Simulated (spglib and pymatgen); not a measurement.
**CaNiN in P4₂/mmc**

Space group P4₂/mmc (No. 131); a = b = 3.5366 Å, c = 7.0467 Å, α = β = γ = 90.00°

```json
[
 {"atom": "Ca", "site": "2e", "symmetry": "-4m2", "x": "0.0000", "y": "0.0000", "z": "0.2500"},
 {"atom": "Ni", "site": "2b", "symmetry": "mmm.", "x": "0.5000", "y": "0.5000", "z": "0.5000"},
 {"atom": "N", "site": "2c", "symmetry": "mmm.", "x": "0.0000", "y": "0.5000", "z": "0.0000"}
]
```

### Question
Expand the sites to the full conventional cell.

### Answer
6 atoms, in fractional coordinates:

```tsv
atom	x	y	z
Ca	0.0000	0.0000	0.2500
Ca	0.0000	0.0000	0.7500
Ni	0.5000	0.5000	0.0000
Ni	0.5000	0.5000	0.5000
N	0.0000	0.5000	0.0000
N	0.5000	0.0000	0.5000
```

Coordinates from mp-28645 of the Materials Project (computed, not measured). (spglib and pymatgen; tolerance 0.01 Å.)
